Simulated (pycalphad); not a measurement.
Source of the numbers: pycalphad with the COST 507 light-alloy database (1999); pressure 1 atm. No gas phase is included, though pure Al would boil below 3050 K. The data set is of 1999 and partly superseded. Amounts are mole fractions of atoms. Kinetics are ignored, which matters at the lower temperatures.

Give the equilibrium state of Ta-1.956Al (wt.%) at 550 K.


```
T = 550.00 K, P = 101325 Pa, N = 1 mol of atoms
G = -33092 J/mol, H = -3163 J/mol, S = 54.42 J/(mol K)  (SER reference)
chemical potentials (J/mol): Ta -24991, Al -93644
phase             fraction      x(Ta)      x(Al)
BCC_A2              0.5600     0.9988     0.0012
SIGMA               0.4400     0.7333     0.2667
```

Give the equilibrium state of Ta-1.956Al (wt.%) at 3050 K.


```
T = 3050.00 K, P = 101325 Pa, N = 1 mol of atoms
G = -252514 J/mol, H = 104810 J/mol, S = 117.16 J/(mol K)  (SER reference)
chemical potentials (J/mol): Ta -245978, Al -301369
phase             fraction      x(Ta)      x(Al)
LIQUID              0.9187     0.8730     0.1270
BCC_A2              0.0813     0.9832     0.0168
```

Database names, with the compositions (at.%) that they take in these runs: SIGMA: Ta 72 Al 27. BCC_A2 is bcc.
